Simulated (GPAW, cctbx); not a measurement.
# What do these deviations say about the bonding?

(NaCl)2(NaBr)2, P4/nmm (no. 129, origin choice 1), a = 4.1549 Å, b = 4.1549 Å, c = 11.7335 Å, α = 90.00°, β = 90.00°, γ = 90.00°.

```
atom  mult.    x    y       z
 Br1      2    0  1/2  0.3711
 Cl1      2    0  1/2  0.8794
 Na1      2  1/2    0  0.8832
 Na2      2  1/2    0  0.3659
```

The cell is a (NaCl)2(NaBr)2 superlattice along [001] of the rock-salt type, started at the mean lattice constant and relaxed freely, with no substrate.

Absolute values of the static structure factors of the conventional cell from DFT (PBE, GPAW) against free spherical atoms, in electrons:

| hkl | d (Å) | free atoms | crystal |
| --- | --- | --- | --- |
| 001 | 11.733 | 21.73 | 21.72 |
| 002 | 5.867 | 1.72 | 1.72 |
| 101 | 3.917 | 24.00 | 23.97 |
| 003 | 3.911 | 32.93 | 32.96 |
| 102 | 3.391 | 51.72 | 52.50 |
| 110 | 2.938 | 119.07 | 119.56 |
| 004 | 2.933 | 117.75 | 118.23 |
| 111 | 2.850 | 19.96 | 19.86 |
| 103 | 2.848 | 22.28 | 22.17 |
| 112 | 2.627 | 1.58 | 1.58 |

**Question.** Which way does charge move, and which reflections show it best?

Project each element's phase sum on the total phase. |F| rises if density moves to atoms that scatter in phase and falls if it moves to atoms that scatter against it; the rule is for low angles, since changes of shape take over beyond. Where all elements are in phase the terms compete, and the compactness of the donor's and the acceptor's density matters too.

| hkl | Br in phase | Cl in phase | Na in phase | change (e) | (%) |
| --- | --- | --- | --- | --- | --- |
| 001 | +1.4 | -1.5 | -0.2 | -0.01 | 0.0 |
| 002 | +0.1 | -0.1 | 0.0 | 0.00 | -0.1 |
| 101 | +1.4 | -1.4 | -0.2 | -0.03 | -0.1 |
| 003 | +1.5 | -1.3 | +0.5 | +0.03 | +0.1 |
| 102 | +2.0 | +2.0 | -4.0 | +0.78 | +1.5 |
| 110 | +2.0 | +2.0 | +4.0 | +0.49 | +0.4 |
| 004 | +2.0 | +2.0 | +3.9 | +0.48 | +0.4 |
| 111 | +1.4 | -1.5 | -0.2 | -0.10 | -0.5 |

Low-angle reflections that set elements apart and change by more than 0.05 e: 102 and 111 (001, 002, 101 and 003 hardly move and tell little). The signs fit a gain of density on Br and Cl and a loss on Na. The best witness is 102, +1.5 %, where Cl enters with +2.0. The real-space density agrees: Voronoi charges Br -0.24, Cl -0.27, Na +0.25 e. The shortest bond, Cl–Na, has Δρ = +0.02 e/Å³ at its midpoint, which with the charge transfer marks a mainly ionic contact.

Measured cost of the runs behind these results (Na2BrCl), on shared hosts:

| program | run | level | atoms | k-mesh | cutoff | hardware | wall time |
| --- | --- | --- | --- | --- | --- | --- | --- |
| GPAW | relaxation | PBE | 8 | 6×6×2 | 570 eV | 4 MPI ranks of Arm Neoverse N1 | 5 min |
| GPAW | SCF and density | PBE | 8 | 6×6×2 | 450 eV | 4 MPI ranks of Arm Neoverse N1 | 37 s |
| cctbx | structure factors | – | – | – | – | 1 thread of Arm Neoverse N1 | 0.53 s |

Each time is that of one step. Some steps read the files of earlier runs, which need not all be listed here.

[Outputs are excerpts: Python notices, other lines and further rows are left out; steps that failed or that the build refused (PBEsol, TPSS) are not shown.]

[Logs are printed without paths, hosts, clocks, repeated set-up lines and the standing remarks that a program may print on its own settings, such as how far it seeks lower states.]
